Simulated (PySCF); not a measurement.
# From computed data to an observable: entropy of an ideal gas

trifluoroiodomethane (CF₃I), SMILES FC(F)(F)I.

Geometry: r2SCAN-D4/def2-SVP. The def2 effective core potentials stand for the cores of I; spin–orbit coupling is left out.

r2SCAN-D4/def2-SVP in PySCF gives the harmonic wavenumbers 268, 268, 275, 542, 542, 750, 1068, 1235, 1235 cm⁻¹ and the rotational temperatures 0.2745, 0.0718, 0.0718 K. The molar mass is 195.91 g/mol, the symmetry number 3, the spin multiplicity 1.

Q: Work out the entropy at 298.15 K and 1 atm in the rigid-rotor, harmonic-oscillator model.

A: 
Translation (Sackur–Tetrode at 1 atm): S = R[1.5 ln M + 2.5 ln T − 1.16487] = 174.6 J/(mol K).
Rotation: q = (√π/σ) T^1.5/√(θA θB θC) = 80900, S = R[ln q + 3/2] = 106.4 J/(mol K).
Vibration: with u = 1.4388 ν/T, each mode gives R[u/(e^u − 1) − ln(1 − e^−u)]:
| ν (cm⁻¹) | modes | u | S (J/(mol K)) |
|---|---|---|---|
| 268 | 2 | 1.29 | 13.46 |
| 275 | 1 | 1.33 | 6.55 |
| 542 | 2 | 2.62 | 4.69 |
| 750 | 1 | 3.62 | 1.05 |
| 1068 | 1 | 5.15 | 0.30 |
| 1235 | 2 | 5.96 | 0.30 |
These are all the modes. Sum 26.4 J/(mol K).
Spin: R ln 1 = 0.0 J/(mol K).
Total 307.4 J/(mol K); the program's own thermochemistry gives 307.3. Translation makes up 57 % and vibration 9 %. Anharmonicity, hindered rotation and orbital degeneracy are left out.
